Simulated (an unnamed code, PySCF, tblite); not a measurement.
Bond stretch in AsH, singlet (an excited spin state: the ground state is a triplet). Each curve is given relative to its own lowest point between 1.25 and 1.80 Å, where full CI is lowest.

```
R / Å      A      B      C      D
-----  -----  -----  -----  -----
1.09   144.4  138.7  134.6  133.7
1.17    71.8   81.0   77.2   78.1
1.25    32.7   43.5   40.3   42.0
1.31    16.3   25.0   22.3   24.2
1.36     8.1   14.4   12.2   14.0
1.44     1.5    4.2    2.9    4.2
1.46     0.8    2.7    1.6    2.7
1.51     0.0    0.5    0.0    0.5
1.56     0.4    0.0    0.1    0.0
1.61     1.8    0.9    1.7    0.8
1.71     6.3    5.7    7.8    5.4
1.80    11.9   12.3   15.7   11.9
1.89    18.3   20.0   24.7   19.9
2.01    27.8   31.1   37.7   31.8
2.18    42.6   46.7   55.9   50.0
2.40    62.0   64.5   77.2   73.2
2.64    81.5   79.4      —   96.1
2.98   103.8   92.8      —  121.9
3.31   119.4   99.3      —  138.6
3.76       —  102.8      —  148.3
4.36       —  104.4      —  141.7
```

Energies in mEh.

Which curve belongs to which method? The methods are CASSCF(6,5)/cc-pVTZ run with the unnamed code; GFN2-xTB, 300 K electronic temperature (tblite); CCSD on RHF/cc-pVTZ, cores with 3d frozen in the unnamed code; restricted MP2 (frozen core)/3-21G in PySCF 2.14.0.

A is GFN2-xTB; B is CASSCF(6,5); C is RCCSD; D is RMP2/3-21G.

Dashes: no converged value, or the column stops at the first point that the program doubted or that broke a chosen test of continuity, which isn't proof of a fault.

The scan ran from 1.09 to 5.09 Å; beyond the distances shown full CI changes its symmetry label. The restricted form behind RMP2/3-21G keeps the bonding electrons paired and can't separate into open-shell fragments. The T1 diagnostic of CCSD on the restricted reference of RCCSD exceeds 0.045 at 2.98 to 4.36 Å.
